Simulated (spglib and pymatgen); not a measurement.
# Lu3Ir: a form to analyse

```
CELL_PARAMETERS angstrom
      7.16136     0.00000     0.00000
      0.00000     9.03086     0.00000
      0.00000     0.00000     6.23512
ATOMIC_POSITIONS crystal
  Lu 0.67670 0.06221 0.32897
  Lu 0.32330 0.93779 0.67103
  Lu 0.82330 0.93779 0.82897
  Lu 0.17670 0.06221 0.17103
  Lu 0.17670 0.43779 0.17103
  Lu 0.82330 0.56221 0.82897
  Lu 0.32330 0.56221 0.67103
  Lu 0.67670 0.43779 0.32897
  Lu 0.53499 0.25000 0.86767
  Lu 0.46501 0.75000 0.13233
  Lu 0.96501 0.75000 0.36767
  Lu 0.03499 0.25000 0.63233
  Ir 0.88249 0.25000 0.04546
  Ir 0.11751 0.75000 0.95454
  Ir 0.61751 0.75000 0.54546
  Ir 0.38249 0.25000 0.45454
```

Problem. Compute the reciprocal basis b1, b2, b3 (a_i·b_j = 2π δ_ij).

Solution. rows in 1/Å:
```
0.8774  0.0000  0.0000
0.0000  0.6957  0.0000
0.0000  0.0000  1.0077
```

Zone volume 0.6151 Å⁻³.

Problem. How many irreducible k-points remain of a Γ-centred 4×4×4 mesh, with time reversal?

Solution. 27 of 64.

Coordinates from mp-1189562 of the Materials Project (computed, not measured). By spglib and pymatgen, symprec 0.01 Å.
